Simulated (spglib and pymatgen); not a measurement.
Space group F-43m (No. 216); a = b = c = 8.4643 Å, α = β = γ = 90.00°

| atom | site | symmetry | x | y | z |
|---|---|---|---|---|---|
| K | 4d | -43m | 0.7500 | 0.7500 | 0.7500 |
| Sr | 4c | -43m | 0.2500 | 0.2500 | 0.2500 |
| Ce | 4a | -43m | 0.0000 | 0.0000 | 0.0000 |
| Sb | 4b | -43m | 0.5000 | 0.5000 | 0.5000 |
| O | 24f | 2.mm | 0.0000 | 0.0000 | 0.2626 |

Q: List the strongest reflections for Cu Kα radiation (λ = 1.54184 Å).

A: Simulated powder pattern, Cu Kα, λ = 1.54184 Å (kinematic, ideal powder, no thermal factors, no anomalous dispersion; the 30 strongest lines at most, above 1 %, up to 2θ = 90°):

```
2θ (°)  d (Å)  I/Imax (%)          hkl
------  -----  ----------  -----------
18.15   4.887         3.8        (111)
20.99   4.232          26        (200)
29.86   2.993         100        (220)
35.16   2.552         2.7        (311)
42.73   2.116          34        (400)
46.78   1.942         1.5        (331)
48.07   1.893          11        (420)
53.00   1.728          40        (422)
56.49   1.629         1.0  (511)+(333)
62.02   1.496          20        (440)
66.25   1.411         5.0  (442)+(600)
70.34   1.338          17        (620)
78.25   1.222         6.7        (444)
82.11   1.174         2.2        (640)
85.93   1.131          21        (642)
```

Coordinates from mp-1522476 of the Materials Project (computed, not measured). Worked out with spglib and pymatgen to 0.01 Å.
